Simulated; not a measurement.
DFT, PBE, plane waves, the program's default PAW files: Ru(0001) slab of 4 layers, 1x1, C adatom, atoms displaced (Ru4C), unrelaxed, 5 atoms. Basis and mesh were picked for this test and aren't claimed converged.

```
Item                                                      Result
------------------------------  --------------------------------
cell                            2.71, 2.71, 18.02 Å; 90, 90, 60°
distance to the nearest atom                      2.03 to 2.63 Å
task                                                single point
k mesh                                                   10×10×1
hamiltonian.xc                                               pbe
kind of files                                                paw
scf.occupations.method                                  gaussian
scf.occupations.width                                     0.1 eV
scf.initial_density.chi_scale                                0.1
output.forces                                               true
binding of workers (--pin)                                   off
k-point pools (--kpoint-pools)                                 1
memory maximum (--max-ram)                                  8GiB
accuracy                                        medium (default)
basis.precision                                   auto (default)
basis.xc_grid                                        2 (default)
scf.eigensolver.kind                              auto (default)
scf.convergence.dr2_threshold                    1e-07 (default)
scf.lower_state_search                           light (default)
k-points after symmetry                                       52
bands at the start                                            41
electrons                                                     68
plane waves at Γ                                            2275
cutoff (eV)                                                  420
FFT grid                                               20×20×125
symmetry operations                                            1
```

Settings of this run: scf.mixing.algorithm = auto, scf.mixing.preconditioner = none, scf.algorithm = auto; 4 threads.

| iteration | dr2 (eV) | Hψ |
|---|---|---|
| 1 | 6.17e2 | 9791 |
| 2 | 6.30e4 | 67929 |
| 3 | 1.50e3 | 41507 |
| 4 | 1.12e3 | 10787 |
| 5 | 3.25e1 | 12086 |
| 6 | 3.92e2 | 7240 |
| 7 | 2.03e2 | 9343 |
| 8 | 1.70e1 | 4929 |
| 9 | 1.69e1 | 4374 |
| 10 | 6.66e0 | 2924 |
| 11 | 3.55e-1 | 2499 |
| 12 | 7.06e-1 | 2878 |
| 13 | 4.62e-1 | 2542 |
| 14 | 8.34e-2 | 2276 |
| 15 | 1.50e-2 | 2196 |
| 16 | 9.78e-3 | 2284 |
| 17 | 9.33e-3 | 2160 |
| 18 | 1.70e-4 | 2117 |
| 19 | 2.37e-5 | 2614 |
| 20 | 3.95e-5 | 2886 |
| 21 | 1.27e-6 | 2116 |
| 22 | 1.69e-5 | 3375 |
| 23 | 3.23e-5 | 2895 |
| 24 | 5.84e-6 | 2287 |
| 25 | 7.57e-7 | 2155 |
| 26 | 4.63e-8 | 15917 |

It converged after 26 SCF iterations (all cycles of the run, searches included).

### Question
Which change of one setting makes this cycle converge in far fewer steps?

### Answer
Several could match; the one computed here: scf.mixing.preconditioner = auto (default) (13 SCF iterations (all cycles of the run, searches included)) or scf.mixing.preconditioner = ldos (13 SCF iterations (all cycles of the run, searches included)), all else kept. The other changes of this size gave: scf.mixing.algorithm = broyden (19); scf.mixing.preconditioner = local_kerker (21); scf.mixing.preconditioner = kerker (32); scf.mixing.preconditioner = kerker_dos (34). With more settings changed, the fewest of all runs of this system: scf.mixing.preconditioner = auto (default), scf.algorithm = direct_min (9). The first change moves the result by: energy under 0.001 meV/atom, forces (largest component) 0.095 meV/Å. Counts are of single runs.

Keys are those of the program.
